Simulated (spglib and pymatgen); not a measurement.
An unreduced description of a crystal follows.

```
HoCrO3
1.0
   -5.68820     7.07192    -2.20295
    0.89022     2.16622     4.65538
   -1.13350     4.67190    -7.79073
Cr Ho O
4 4 12
Direct
  0.76695   0.39864   0.36688
  0.26695   0.89864   0.36688
  0.76695   0.89864   0.86688
  0.26695   0.39864   0.86688
  0.19718   0.69859   0.68665
  0.83672   0.05905   0.54711
  0.33672   0.09869   0.04711
  0.69718   0.73823   0.18665
  0.96334   0.83642   0.11331
  0.57056   0.96086   0.62045
  0.07056   0.72920   0.50609
  0.46334   0.45372   0.61331
  0.80582   0.22189   0.07801
  0.30582   0.99765   0.57801
  0.22808   0.79963   0.15575
  0.07056   0.34356   0.12045
  0.46334   0.06808   0.22767
  0.72808   0.57539   0.65575
  0.96334   0.45078   0.72767
  0.57056   0.34650   0.00609
```

Problem. What is the symmetry of this crystal? Give space group, standard cell and sites.

Solution. Orthorhombic, point group mmm, Pearson symbol oP20; the primitive cell holds 20 atoms. Sites, in one of the equivalent choices of origin:

Space group Pnma (No. 62); a = 5.529 Å, b = 7.527 Å, c = 5.211 Å, α = β = γ = 90.00°

```json
[
 {"atom": "Ho", "site": "4c", "symmetry": ".m.", "x": "0.0698", "y": "0.2500", "z": "0.9802"},
 {"atom": "Cr", "site": "4b", "symmetry": "-1", "x": "0.0000", "y": "0.0000", "z": "0.5000"},
 {"atom": "O", "site": "4c", "symmetry": ".m.", "x": "0.4611", "y": "0.2500", "z": "0.1121"},
 {"atom": "O", "site": "8d", "symmetry": "1", "x": "0.1964", "y": "0.5572", "z": "0.1914"}
]
```

The structure is the DFT-relaxed one (GGA, GGA+U or r2SCAN) of Materials Project entry mp-756834. (spglib and pymatgen; tolerance 0.01 Å.)
